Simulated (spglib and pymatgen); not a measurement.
Input:

```
ZrPbO3
1.0
    6.04234     0.00000     0.00000
    0.00000    11.95612     0.00000
    0.00000     0.00000     8.38610
Zr Pb O
8 8 24
Direct
  0.74138   0.38022   0.24581
  0.25862   0.61978   0.24581
  0.75862   0.88022   0.24581
  0.24138   0.11978   0.24581
  0.25907   0.61955   0.74784
  0.74093   0.38045   0.74784
  0.24093   0.11955   0.74784
  0.75907   0.88045   0.74784
  0.30927   0.86311   0.01141
  0.69073   0.13689   0.01141
  0.19073   0.36311   0.01141
  0.80927   0.63689   0.01141
  0.30766   0.85777   0.51069
  0.69234   0.14223   0.51069
  0.19234   0.35777   0.51069
  0.80766   0.64223   0.51069
  0.00000   0.00000   0.22641
  0.50000   0.50000   0.22641
  0.45352   0.76453   0.24838
  0.54648   0.23547   0.24838
  0.04648   0.26453   0.24838
  0.95352   0.73547   0.24838
  0.53343   0.24060   0.72470
  0.46657   0.75940   0.72470
  0.96657   0.74060   0.72470
  0.03343   0.25940   0.72470
  0.21015   0.62409   0.49146
  0.78985   0.37591   0.49146
  0.28985   0.12409   0.49146
  0.71015   0.87591   0.49146
  0.00000   0.50000   0.20709
  0.50000   0.00000   0.20709
  0.71644   0.85046   0.99251
  0.28356   0.14954   0.99251
  0.78356   0.35046   0.99251
  0.21644   0.64954   0.99251
  0.00000   0.50000   0.75020
  0.50000   0.00000   0.75020
  0.50000   0.50000   0.75072
  0.00000   0.00000   0.75072
```

Question: What is the symmetry of this crystal? Give space group, standard cell and sites.

Answer: Orthorhombic, point group mm2, Pearson symbol oP40; the primitive cell holds 40 atoms. Sites, in one of the equivalent choices of origin:

Space group Pba2 (No. 32); a = 6.042 Å, b = 11.956 Å, c = 8.386 Å, α = 90.00°, β = 90.00°, γ = 90.00°

| atom | site | symmetry | x | y | z |
|---|---|---|---|---|---|
| Zr | 4c | 1 | 0.2414 | 0.1198 | 0.2458 |
| Zr | 4c | 1 | 0.2409 | 0.1196 | 0.7478 |
| Pb | 4c | 1 | 0.1907 | 0.3631 | 0.0114 |
| Pb | 4c | 1 | 0.1923 | 0.3578 | 0.5107 |
| O | 2a | ..2 | 0.0000 | 0.0000 | 0.2264 |
| O | 4c | 1 | 0.0465 | 0.2645 | 0.2484 |
| O | 4c | 1 | 0.0334 | 0.2594 | 0.7247 |
| O | 4c | 1 | 0.2899 | 0.1241 | 0.4915 |
| O | 2b | ..2 | 0.0000 | 0.5000 | 0.2071 |
| O | 4c | 1 | 0.2836 | 0.1495 | 0.9925 |
| O | 2b | ..2 | 0.0000 | 0.5000 | 0.7502 |
| O | 2a | ..2 | 0.0000 | 0.0000 | 0.7507 |

The structure is the DFT-relaxed one (GGA, GGA+U or r2SCAN) of Materials Project entry mp-647557. (spglib and pymatgen; tolerance 0.01 Å.)
